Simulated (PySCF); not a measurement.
Gas-phase reaction: Ti(NH2)4 + 3 TiCl4 ⇌ 4 TiCl3NH2

Energies from PySCF, thermal terms from the rigid-rotor harmonic-oscillator model, ideal gas at 1 bar. † marks an energy on the PBE0/def2-TZVP geometry and frequencies. CCSD(T) freezes the core. All species are closed-shell singlets. Ti(NH2)4, TiCl3NH2: computed as isolated molecules; such fragments, hydroxides, amides, oligomers or adducts are transient or little studied in the gas. CCSD(T) isn't extrapolated to the basis-set limit. The harmonic model lacks anharmonicity and excited electronic states, which grow with temperature; levels with a mode under 35 cm⁻¹ are left out. Soft modes under 120 cm⁻¹ make the harmonic entropy rough for TiCl4, TiCl3NH2. Warning, large T1 diagnostic: Ti(NH2)4, TiCl4, TiCl3NH2 (CCSD(T)/def2-SVP†).

ΔH° and ΔS° at 298 K: BLYP/def2-TZVP† -60 kJ, 116 J/K; CCSD(T)/def2-SVP† -93 kJ, 116 J/K; HF/def2-TZVP† -99 kJ, 116 J/K; M06-2X/def2-TZVP† -80 kJ, 116 J/K.

Q: With the heat capacities included, give log10 K (1 bar) at 1400, 1600, 1800, 2000, 2500 K from BLYP/def2-TZVP†, CCSD(T)/def2-SVP†, HF/def2-TZVP†, M06-2X/def2-TZVP†.

A: 
```
T (K)  BLYP/def2-TZVP†  CCSD(T)/def2-SVP†  HF/def2-TZVP†  M06-2X/def2-TZVP†
-----  ---------------  -----------------  -------------  -----------------
1400               8.3                9.6            9.8                9.1
1600               8.0                9.1            9.3                8.7
1800               7.8                8.8            9.0                8.4
2000               7.7                8.5            8.7                8.2
2500               7.3                8.0            8.2                7.8
```
